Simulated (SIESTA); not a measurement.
Worked example: self-consistent single point of Ge (R-3m, 2 atoms in the cell) in SIESTA.

Method of the run: GGA PBE, numerical atomic orbitals DZP, PseudoDojo PBE standard norm-conserving potentials (rewritten from UPF to PSML) (SIESTA).

```
CELL_PARAMETERS angstrom
      0.00000     2.84314     2.84314
      2.84314     0.00000     2.84314
      2.84314     2.84314     0.00000
ATOMIC_POSITIONS crystal
  Ge 0.00508 0.00508 0.00508
  Ge 0.25000 0.25000 0.25000
```

Reference input (self-consistent single point, DFT, GGA PBE, numerical atomic orbitals DZP, PseudoDojo PBE standard norm-conserving potentials (rewritten from UPF to PSML)): XC.functional = GGA; XC.authors = PBE; potentials = PseudoDojo PBE standard; PAO.BasisSize = DZP; PAO.EnergyShift = 0.01 Ry; MeshCutoff = 350 Ry; kgrid.MonkhorstPack = 6 6 6; OccupationFunction = FD; ElectronicTemperature = 116.05 K; MaxSCFIterations = 150; SCF.Mixer.Method = Broyden; SCF.Mixer.Weight = 0.2. This run's input differs from it in these lines:

```diff
@@ -27,8 +27,8 @@
 %block kgrid.MonkhorstPack
-    6   0   0  0.0
-    0   6   0  0.0
-    0   0   6  0.0
+   24   0   0  0.0
+    0  24   0  0.0
+    0   0  24  0.0
 %endblock kgrid.MonkhorstPack
 OccupationFunction           FD
-ElectronicTemperature        116.05 K
+ElectronicTemperature        3481.36 K
```

The program printed (abridged):

```
        iscf     Eharris(eV)        E_KS(eV)     FreeEng(eV)     dDmax    Ef(eV) dHmax(eV)
   scf:    1    -4858.905446    -4858.647985    -4858.715594  0.645597 -3.389866  1.702368
   scf:    2    -4858.682971    -4858.665745    -4858.732377  0.034885 -3.430350  1.273451
   scf:    3    -4858.707353    -4858.688587    -4858.752901  0.095741 -3.541186  0.045417
   scf:    4    -4858.688672    -4858.688630    -4858.752956  0.001343 -3.532543  0.032763
   scf:    5    -4858.688540    -4858.688586    -4858.753002  0.002427 -3.508737  0.001413
   [... 4 lines left out ...]
   scf:   10    -4858.688601    -4858.688599    -4858.753002  0.000015 -3.507799  0.000159
   scf:   11    -4858.688603    -4858.688601    -4858.753002  0.000015 -3.507789  0.000127
   scf:   12    -4858.688604    -4858.688602    -4858.753002  0.000011 -3.507783  0.000101
   scf:   13    -4858.688605    -4858.688604    -4858.753002  0.000009 -3.507779  0.000082
SCF Convergence by DM+H criterion
max |DM_out - DM_in|         :     0.0000089431
max |H_out - H_in|      (eV) :     0.0000818762
SCF cycle converged after 13 iterations

Using DM_out to compute the final energy and forces

siesta: E_KS(eV) =            -4858.6886

siesta: E_KS - E_eggbox =     -4858.6886

siesta: Atomic forces (eV/Ang):
     1   -0.342350   -0.342350   -0.342350
     2    0.339844    0.339844    0.339844
   Tot   -0.002506   -0.002506   -0.002506
   Max    0.342350
   Res    0.341100    sqrt( Sum f_i^2 / 3N )
   Max    0.342350    constrained

Stress tensor Voigt[x,y,z,yz,xz,xy] (kbar):      -40.77      -40.77      -40.77      -11.69      -11.69      -11.69
(Free)E + p*V (eV/cell)    -4857.5834
Target enthalpy (eV/cell)    -4858.7530

siesta: Program's energy decomposition (eV):
siesta: FreeEng =     -4858.753002

   [... lines left out ...]
siesta: Cell volume =         45.964974 Ang**3
siesta:          40.76923911         24.21076241  kBar
   [... lines left out ...]

              0.052   0.043
   2 14.000   1.442   0.096   0.375   0.375   0.375   0.355   0.355   0.355
              2.005   2.005   2.007   2.005   2.007   0.052   0.052   0.043

              0.052   0.043

mulliken: Qtot =       28.000

Mulliken Atomic Populations:
Atom #   charge [q] valence [e]  Species
     1     0.000047   13.999953  Ge
     2    -0.000047   14.000047  Ge
 Total     0.000000
```

The run converged in 13 iterations. Against the reference run the free energy falls by 30.4 meV/atom, the pressure goes from 3.97 to 4.08 GPa and the largest force moves little (0.585 to 0.593 eV/Å).

The starting cell has typed, rounded lattice constants, without a prior relaxation at this level. Its lattice was rescaled by up to half a per cent. One atom was moved a little off its site on purpose. Values carry the incompleteness of an atom-centred basis. With a pressure of about 4 GPa the cell is away from its equilibrium volume at this level.

Cost on one core of a shared machine: roughly 3 min.
